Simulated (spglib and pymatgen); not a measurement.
The cell below is in an arbitrary setting: basis, origin, orientation and order of atoms are not standard.

```
EuAgP
1.0
    2.68816    -0.13455     7.58202
    1.26756    -1.07512    -9.00596
    2.98572     3.03556    -1.00470
Ag Eu P
2 2 2
Direct
  0.72957   0.44111   0.22542
  0.56290   0.77445   0.55875
  0.14624   0.10778   0.89209
  0.64624   0.10778   0.89209
  0.06290   0.77445   0.55875
  0.22957   0.44111   0.22542
```

Determine the space group and list the independent atoms.

Hexagonal, point group 6/mmm, Pearson symbol hP6; the primitive cell holds 6 atoms. Sites, in one of the equivalent choices of origin:

Space group P6₃/mmc (No. 194); a = 4.375 Å, b = 4.375 Å, c = 8.046 Å, α = 90.00°, β = 90.00°, γ = 120.00°

| atom | site | symmetry | x | y | z |
|---|---|---|---|---|---|
| Eu | 2a | -3m. | 0.0000 | 0.0000 | 0.0000 |
| Ag | 2d | -6m2 | 0.6667 | 0.3333 | 0.2500 |
| P | 2c | -6m2 | 0.3333 | 0.6667 | 0.2500 |

Coordinates from mp-20482 of the Materials Project (computed, not measured). By spglib and pymatgen, symprec 0.01 Å.
